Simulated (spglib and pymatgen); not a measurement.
```
HfGa5Co
1.0
    4.09617     0.00000     0.00000
    0.00000     4.09617     0.00000
    0.00000     0.00000     6.52398
Hf Ga Co
1 5 1
Direct
  0.00000   0.00000   0.00000
  0.00000   0.50000   0.30352
  0.00000   0.50000   0.69648
  0.50000   0.00000   0.30352
  0.50000   0.00000   0.69648
  0.50000   0.50000   0.00000
  0.00000   0.00000   0.50000
```

Give the reciprocal lattice vectors (with 2π) and the volume of the Brillouin zone.

rows in 1/Å:
```
1.5339  0.0000  0.0000
0.0000  1.5339  0.0000
0.0000  0.0000  0.9631
```

Zone volume 2.266 Å⁻³.

How many irreducible k-points remain of a Γ-centred 8×8×6 mesh, with time reversal?

60 of 384.

Structure: Materials Project mp-1025193, relaxed with DFT. By spglib and pymatgen, symprec 0.01 Å.
